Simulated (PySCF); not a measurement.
Gas-phase reaction: Si₂C + 2 SiCl₄ = 4 SiCl + CCl₄

Energies from PySCF, thermal terms from the rigid-rotor harmonic-oscillator model, ideal gas at 1 bar. 'Table' is the NASA 1993 thermochemical table (part measured, part estimated). After a fit of one offset per element over all species, the range-separated, M06-2X, PBE0/def2-QZVP and CCSD(T)/def2-TZVPP enthalpies, where run, lie to one side of the table for SiCl (-55 kJ/mol): a fault of the table's entry, another state or a shared error of the levels is possible; this was not checked at source. † marks an energy on the PBE0/def2-TZVP geometry and frequencies; other levels use their own. Open shells (unrestricted): SiCl (multiplicity 2); the rest are closed-shell singlets. Spin-orbit splitting is ignored; it lowers the true energy and changes the entropy of SiCl. For this reaction the table lies outside the span of B3LYP, CCSD(T), M06-2X, MP2, PBE0, r2SCAN, ωB97M-V, ωB97X-V in their largest bases here; which side is off was not settled. The table's entry may be an old estimate for Si₂C, SiCl₄, SiCl (not checked at source).

PBE0/def2-TZVP gives ΔH°(298 K) = 1197.9 kJ.

Task: What does ωB97X-V/def2-TZVP† give, and where does the table lie?

Result: ωB97X-V/def2-TZVP†: 1242.3 kJ. Table: 1487.4 kJ.
